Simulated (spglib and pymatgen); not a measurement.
# ErInPt4 structure problem

```cif
data_Er4In4Pt16
_chemical_formula_sum 'Er4 In4 Pt16'
_space_group_name_H-M_alt 'F-43m'
_space_group_IT_number 216
_space_group_name_Hall 'F -4 2 3'
_cell_length_a 7.63398
_cell_length_b 7.63398
_cell_length_c 7.63398
_cell_angle_alpha 90.000
_cell_angle_beta 90.000
_cell_angle_gamma 90.000
loop_
_atom_site_label
_atom_site_type_symbol
_atom_site_symmetry_multiplicity
_atom_site_Wyckoff_symbol
_atom_site_fract_x
_atom_site_fract_y
_atom_site_fract_z
_atom_site_occupancy
Er1 Er 4 a 0.00000 0.00000 0.00000 1
In1 In 4 d 0.75000 0.75000 0.75000 1
Pt1 Pt 16 e 0.37535 0.37535 0.37535 1
```

Q: Which lines does a powder of this crystal give with Fe Kα radiation (λ = 1.93735 Å)?

A: Simulated powder pattern, Fe Kα, λ = 1.93735 Å (kinematic, ideal powder, no thermal factors, no anomalous dispersion; the 30 strongest lines at most, above 1 %, up to 2θ = 90°):

| 2θ (°) | I/Imax (%) | hkl |
|---|---|---|
| 25.39 | 19 | (111) |
| 42.07 | 18 | (220) |
| 49.78 | 100 | (311) |
| 52.15 | 51 | (222) |
| 61.00 | 9.9 | (400) |
| 67.16 | 4.7 | (331) |
| 76.87 | 6.8 | (422) |
| 82.50 | 34 | (511)+(333) |

The structure is the DFT-relaxed one (GGA, GGA+U or r2SCAN) of Materials Project entry mp-1080382. (spglib and pymatgen; tolerance 0.01 Å.)
